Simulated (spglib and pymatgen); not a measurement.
**ZrCu: one structure**

This cell was written in a non-standard basis with a shifted origin.

```xyz
8
Lattice="-1.1710 0.0000 5.1376 3.2814 4.1162 0.0000 -7.7338 0.0000 5.1376" Properties=species:S:1:pos:R:3 pbc="T T T"
Cu    -3.4478     2.4404     4.2099
Cu    -3.0972     0.3835     5.6759
Cu    -0.1665     2.4429     4.2099
Cu    -6.9574     0.3835     5.7626
Zr    -1.6838     2.6737     6.4720
Zr    -4.9652     2.2096     6.4720
Zr    -1.8494     0.3835     3.3278
Zr    -6.3536     0.3835     8.6297
```

Q: Reduce this cell to its standard setting and name the space group.

A: Monoclinic, point group m, Pearson symbol mS16; the primitive cell holds 8 atoms. Sites, in one of the equivalent choices of origin:

Space group Cm (No. 8); a = 6.5628 Å, b = 8.2324 Å, c = 5.2693 Å, α = 90.00°, β = 102.84°, γ = 90.00°

```tsv
atom	site	symmetry	x	y	z
Zr	2a	m	0.4084	0.5000	0.0101
Zr	2a	m	0.4106	0.0000	0.9781
Zr	4b	1	0.0451	0.2218	0.5901
Cu	2a	m	0.2169	0.5000	0.4521
Cu	2a	m	0.3020	0.0000	0.4352
Cu	4b	1	0.1977	0.2498	0.1498
```

Structure: Materials Project mp-1080022, relaxed with DFT. Worked out with spglib and pymatgen to 0.01 Å.
